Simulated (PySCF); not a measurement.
Gas-phase reaction: 2 SiOF2 ⇌ 2 SiF2 + O2

Computed with PySCF and rigid-rotor harmonic-oscillator thermochemistry at 1 bar. † marks an energy on the PBE0/def2-TZVP geometry and frequencies; other levels use their own. MP2 and CCSD(T) freeze the core. 6-31G* has spherical d functions here. Open shells (unrestricted): O2 (multiplicity 3); the rest are closed-shell singlets. SiOF2: computed as isolated molecules; such fragments, hydroxides, amides, oligomers or adducts are transient or little studied in the gas. MP2 isn't extrapolated to the basis-set limit; its ΔH°(298 K) is 490.9 kJ in def2-SVP and 594.0 kJ in def2-TZVPP. CCSD(T) isn't extrapolated to the basis-set limit; its ΔH°(298 K) is 423.7 kJ in def2-SVP and 524.6 kJ in def2-TZVPP. The harmonic model lacks anharmonicity and excited electronic states, which grow with temperature; levels with a mode under 35 cm⁻¹ are left out.

```json
[
 {"level": "CCSD(T)/def2-SVP†", "ΔE electronic, kJ": "434", "ΔH°(298 K), kJ": "424", "ΔS°(298 K), J/K": "164", "ΔG°(600 K), kJ": "325"},
 {"level": "CCSD(T)/def2-TZVPP†", "ΔE electronic, kJ": "535", "ΔH°(298 K), kJ": "525", "ΔS°(298 K), J/K": "164", "ΔG°(600 K), kJ": "426"},
 {"level": "HF/6-31G*", "ΔE electronic, kJ": "391", "ΔH°(298 K), kJ": "380", "ΔS°(298 K), J/K": "167", "ΔG°(600 K), kJ": "280"},
 {"level": "MP2/def2-TZVPP†", "ΔE electronic, kJ": "605", "ΔH°(298 K), kJ": "594", "ΔS°(298 K), J/K": "164", "ΔG°(600 K), kJ": "495"},
 {"level": "PBE/def2-SVP", "ΔE electronic, kJ": "421", "ΔH°(298 K), kJ": "411", "ΔS°(298 K), J/K": "162", "ΔG°(600 K), kJ": "315"},
 {"level": "PBE/def2-TZVP†", "ΔE electronic, kJ": "487", "ΔH°(298 K), kJ": "476", "ΔS°(298 K), J/K": "164", "ΔG°(600 K), kJ": "378"},
 {"level": "PBE0/def2-SVP†", "ΔE electronic, kJ": "424", "ΔH°(298 K), kJ": "413", "ΔS°(298 K), J/K": "164", "ΔG°(600 K), kJ": "315"},
 {"level": "ωB97M-V/def2-TZVP†", "ΔE electronic, kJ": "504", "ΔH°(298 K), kJ": "493", "ΔS°(298 K), J/K": "164", "ΔG°(600 K), kJ": "395"},
 {"level": "ωB97X-V/def2-TZVP†", "ΔE electronic, kJ": "504", "ΔH°(298 K), kJ": "494", "ΔS°(298 K), J/K": "164", "ΔG°(600 K), kJ": "395"}
]
```
ΔH° is lowest at HF/6-31G* and highest at MP2/def2-TZVPP†. No reference value is set beside these.
